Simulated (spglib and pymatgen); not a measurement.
# SrEuSi4 in I-4m2

Space group I-4m2 (No. 119); a = b = 4.3731 Å, c = 13.7229 Å, α = β = γ = 90.00°

| atom | site | symmetry | x | y | z |
|---|---|---|---|---|---|
| Sr | 2a | -4m2 | 0.0000 | 0.0000 | 0.0000 |
| Eu | 2d | -4m2 | 0.5000 | 0.0000 | 0.2500 |
| Si | 4f | 2mm. | 0.0000 | 0.5000 | 0.1667 |
| Si | 4e | 2mm. | 0.0000 | 0.0000 | 0.4147 |

Question: Generate every atomic position in the conventional cell.

Answer: 12 atoms, in fractional coordinates:

```csv
atom,x,y,z
Sr,0.0000,0.0000,0.0000
Sr,0.5000,0.5000,0.5000
Eu,0.0000,0.5000,0.7500
Eu,0.5000,0.0000,0.2500
Si,0.0000,0.5000,0.1667
Si,0.0000,0.5000,0.3333
Si,0.5000,0.0000,0.6667
Si,0.5000,0.0000,0.8333
Si,0.0000,0.0000,0.4147
Si,0.0000,0.0000,0.5853
Si,0.5000,0.5000,0.0853
Si,0.5000,0.5000,0.9147
```

The structure is the DFT-relaxed one (GGA, GGA+U or r2SCAN) of Materials Project entry mp-1218293. (spglib and pymatgen; tolerance 0.01 Å.)
